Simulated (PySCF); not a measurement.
C3H8B3O3 (SMILES [CH2]B1OB(C)OB(C)O1), doublet, at a GFN2-xTB geometry. Base run: MP2/STO-3G (PySCF).

PySCF was given this input:
```python
from pyscf import gto, scf, mp

mol = gto.Mole()
mol.atom = '''
    C    -0.26100714    2.93394612    0.24581872
    B    -0.12611304    1.42106687    0.11805873
    O    -1.23641794    0.63278972   -0.08469007
    B    -1.12369585   -0.72122454   -0.20164572
    C    -2.41322364   -1.61752584   -0.44065658
    O     0.11617926   -1.29313836   -0.11300950
    B     1.23765692   -0.53490907    0.09028206
    C     2.66462370   -1.22252707    0.20857732
    O     1.10871613    0.81748278    0.20330104
    H    -1.21108123    3.43410707    0.18319979
    H     0.58713662    3.57583834    0.40503417
    H    -2.88036857   -1.37089439   -1.39088603
    H    -2.17521075   -2.67612610   -0.44619867
    H    -3.15924620   -1.43755258    0.32885779
    H     3.44509617   -0.59920385   -0.21720253
    H     2.91814164   -1.37899353    1.25484862
    H     2.68611502   -2.19227379   -0.27837725
'''
mol.basis = 'sto-3g'
mol.spin = 1
mol.verbose = 4
mol.build()

mf = scf.UHF(mol)
mf.kernel()

pt = mp.MP2(mf, frozen=9)
pt.kernel()
print('E(MP2) = %.10f' % pt.e_tot)
mf.analyze()
```

The base run was repeated with changes; each row names its change, and settings that it needs were set with it.

```
change              basis functions      E (Eh)  MP2 correlation (Eh)  SCF-reference HOMO (eV)  SCF-reference dipole (D)
------------------  ---------------  ----------  --------------------  -----------------------  ------------------------
base                             53  -412.28476              -0.37534                    -9.23                      0.44
basis = 6-31G                    97  -417.79075              -0.73815                   -10.78                      0.57
basis = pcseg-0                  97  -416.80963              -0.74105                   -10.89                      0.62
basis = 3-21G                    97  -415.69630              -0.72943                   -10.74                      0.60
basis = def2-SV(P)              142  -417.99741              -1.09953                   -10.83                      0.60
basis = 6-31G*                  142  -418.31873              -1.08598                   -10.70                      0.60
```

Totals compare only among sets that treat the same electrons; sets with core potentials leave the core out.

Open shells are given as the SCF converged; they aren't shown to be the lowest states, and a large step between rows can be another state.
